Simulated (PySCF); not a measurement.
Gas-phase reaction: 3 AsH2 + 2 N = 3 As + 2 NH3

Method: PySCF energies plus ideal-gas RRHO corrections (1 bar). † marks an energy on the PBE0/def2-TZVP geometry and frequencies; other levels use their own. MP2 and CCSD(T) freeze the core. 6-31G* has spherical d functions here. Open shells (unrestricted): AsH2 (multiplicity 2), N (multiplicity 4), As (multiplicity 4); the rest are closed-shell singlets. B3LYP is the form with VWN-RPA correlation. As: all electrons, no relativistic terms. AsH2: computed as isolated molecules; such fragments, hydroxides, amides, oligomers or adducts are transient or little studied in the gas. MP2 isn't extrapolated to the basis-set limit; its ΔH°(298 K) is -667.3 kJ in def2-SVP and -703.5 kJ in def2-TZVPP. CCSD(T) isn't extrapolated to the basis-set limit; its ΔH°(298 K) is -603.6 kJ in def2-SVP and -617.6 kJ in def2-TZVPP. The harmonic model lacks anharmonicity and excited electronic states, which grow with temperature; levels with a mode under 35 cm⁻¹ are left out.

```
level                ΔE electronic, kJ  ΔH°(298 K), kJ  ΔS°(298 K), J/K  ΔG°(600 K), kJ
-------------------  -----------------  --------------  ---------------  --------------
B3LYP/6-31G*                      -645            -564              -75            -517
CCSD(T)/def2-SVP†                 -684            -604              -75            -557
CCSD(T)/def2-TZVPP†               -698            -618              -75            -571
HF/6-31G*                         -467            -380              -75            -333
MP2/def2-SVP†                     -748            -667              -75            -621
ωB97M-V/def2-TZVP†                -708            -627              -75            -581
ωB97X-V/def2-TZVP†                -654            -574              -75            -528
```
ΔH° is lowest at MP2/def2-SVP† and highest at HF/6-31G*. No reference value is set beside these.
